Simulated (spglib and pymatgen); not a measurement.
Space group Fm-3m (No. 225); a = 6.1661 Å, b = 6.1661 Å, c = 6.1661 Å, α = 90.00°, β = 90.00°, γ = 90.00°

```json
[
 {"atom": "Cu", "site": "4b", "symmetry": "m-3m", "x": "0.5000", "y": "0.5000", "z": "0.5000"},
 {"atom": "Cu", "site": "8c", "symmetry": "-43m", "x": "0.2500", "y": "0.2500", "z": "0.2500"},
 {"atom": "Sn", "site": "4a", "symmetry": "m-3m", "x": "0.0000", "y": "0.0000", "z": "0.0000"}
]
```

**Question.** Compute the powder pattern for Cu Kα radiation (λ = 1.54184 Å).

**Answer.** Simulated powder pattern, Cu Kα, λ = 1.54184 Å (kinematic, ideal powder, no thermal factors, no anomalous dispersion; the 30 strongest lines at most, above 1 %, up to 2θ = 90°):

```tsv
2θ (°)	d (Å)	I/Imax (%)	hkl
25.01	3.560	5.8	(111)
28.96	3.083	3.0	(200)
41.42	2.180	100	(220)
49.00	1.859	2.9	(311)
60.01	1.542	16	(400)
66.05	1.415	1.2	(331)
67.99	1.379	1.1	(420)
75.54	1.259	31	(422)
```

The structure is the DFT-relaxed one (GGA, GGA+U or r2SCAN) of Materials Project entry mp-838. Worked out with spglib and pymatgen to 0.01 Å.
